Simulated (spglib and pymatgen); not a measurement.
```cif
data_Ho12O28Ta4
_chemical_formula_sum 'Ho12 Ta4 O28'
_space_group_name_H-M_alt 'C2221'
_space_group_IT_number 20
_space_group_name_Hall 'C 2c 2'
_cell_length_a 7.48516
_cell_length_b 10.43392
_cell_length_c 7.38282
_cell_angle_alpha 90.000
_cell_angle_beta 90.000
_cell_angle_gamma 90.000
loop_
_atom_site_label
_atom_site_type_symbol
_atom_site_symmetry_multiplicity
_atom_site_Wyckoff_symbol
_atom_site_fract_x
_atom_site_fract_y
_atom_site_fract_z
_atom_site_occupancy
Ho1 Ho 4 a 0.46490 0.00000 0.00000 1
Ho2 Ho 8 c 0.26750 0.26730 0.24050 1
Ta1 Ta 4 a 0.99850 0.00000 0.00000 1
O1 O 4 b 0.00000 0.07030 0.75000 1
O2 O 4 b 0.00000 0.63960 0.25000 1
O3 O 4 b 0.00000 0.37090 0.25000 1
O4 O 8 c 0.20670 0.12300 0.02430 1
O5 O 8 c 0.17950 0.12890 0.45390 1
```

With the formal charges Ho +3, Ta +5, O -2, give the electrostatic site potentials and the Ewald energy per formula unit.

Ewald energy -434.77 eV per Ho3TaO7 (-41949 kJ/mol). Potentials: Ho (4a) -31.59 V, Ho (8c) -32.20 V, Ta (4a) -50.78 V, O (4b at 0.000, 0.070, 0.750) 28.53 V, O (4b at 0.000, 0.640, 0.250) 19.87 V, O (4b at 0.000, 0.371, 0.250) 20.84 V, O (8c at 0.207, 0.123, 0.024) 23.67 V, O (8c at 0.179, 0.129, 0.454) 23.62 V (zero of potential: the cell average). This is the point-charge term alone, without repulsion, polarisation or covalency.

Coordinates from mp-31416 of the Materials Project (computed, not measured). Worked out with spglib and pymatgen to 0.01 Å.
